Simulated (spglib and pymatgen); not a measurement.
Y₅(MoO₆)₂: a form to analyse

This cell was written in a non-standard basis with a shifted origin.

```xyz
19
Lattice="7.7646 2.2816 2.8493 8.6235 -3.8350 0.1007 2.8847 5.9114 -1.5617" Properties=species:S:1:pos:R:3 pbc="T T T"
Mo    13.3624    -0.0847     2.1300
Mo     6.8600     3.6341    -0.4129
O     11.5541     0.7136     2.1622
O     10.3751     0.1324    -0.7436
O     11.7356     3.3135     0.2866
O      4.9094     4.3448     0.0041
O      7.4483     5.3055     0.3115
O      2.0827     1.1354    -0.3886
O      5.9819     1.9785    -0.8037
O      8.6683     2.8358    -0.4451
O      6.4758    -0.7107    -0.3285
O      8.4868     0.2359     1.4305
O      6.6895     3.0396     1.6123
O     12.7741    -1.7561     1.4056
Y      8.8101    -1.3992    -0.1204
Y     13.9277     2.7268     0.3422
Y     10.1112     1.7747     0.8586
Y     11.4124     4.9486     1.8375
Y      6.2947     0.8226     1.3749
```

Q: What is the symmetry of this crystal? Give space group, standard cell and sites.

A: Monoclinic, point group 2/m, Pearson symbol mS38; the primitive cell holds 19 atoms. Sites, in one of the equivalent choices of origin:

Space group C2/m (No. 12); a = 12.2551 Å, b = 5.7128 Å, c = 7.5131 Å, α = γ = 90.00°, β = 108.06°

```
atom  site  symmetry       x       y       z
----  ----  --------  ------  ------  ------
Y       2d       2/m  0.0000  0.5000  0.5000
Y       4i         m  0.3152  0.5000  0.1782
Y       4i         m  0.1940  0.0000  0.3604
Mo      4g         2  0.0000  0.2833  0.0000
O       4i         m  0.0007  0.0000  0.1821
O       4i         m  0.4991  0.0000  0.2047
O       8j         1  0.1549  0.2478  0.5751
O       8j         1  0.1632  0.2446  0.0825
```

The structure is the DFT-relaxed one (GGA, GGA+U or r2SCAN) of Materials Project entry mp-18821. Analysis: spglib and pymatgen, 0.01 Å.
